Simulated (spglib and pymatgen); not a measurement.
# K₂CoH₂(SeO₅)₂: a form to analyse

```
K2CoH2(SeO5)2
1.0
    5.48361     0.00000     0.00000
   -1.71424     6.41671     0.00000
   -0.73791    -2.72659     7.13256
K Co H Se O
2 1 2 2 10
Cartesian
  0.19092   3.63936   1.94933
  2.84055   0.05076   5.18323
  0.00000   0.00000   0.00000
  4.61979  -0.67412   2.03706
 -1.58833   4.36424   5.09550
  0.16284   2.46482   5.52203
  2.86862   1.22529   1.61053
  0.04644   3.91870   4.72175
  2.98503  -0.22858   2.41080
  0.19783   1.16022   4.51848
  2.83363   2.52989   2.61408
  1.43571   2.37047   6.62829
  1.59575   1.31965   0.50427
 -1.24738   2.25781   6.51845
  4.27885   1.43230   0.61411
 -1.69144   5.60108   1.59983
  4.72290  -1.91097   5.53273
```

**Question.** Compute the reciprocal basis b1, b2, b3 (a_i·b_j = 2π δ_ij).

**Answer.** rows in 1/Å:
```
1.1458  0.3061  0.2356
0.0000  0.9792  0.3743
0.0000  0.0000  0.8809
```

Zone volume 0.9884 Å⁻³.

**Question.** How many irreducible k-points remain of a Γ-centred 9×7×6 mesh, with time reversal?

**Answer.** 190 of 378.

The structure is the DFT-relaxed one (GGA, GGA+U or r2SCAN) of Materials Project entry mp-690515. Worked out with spglib and pymatgen to 0.01 Å.
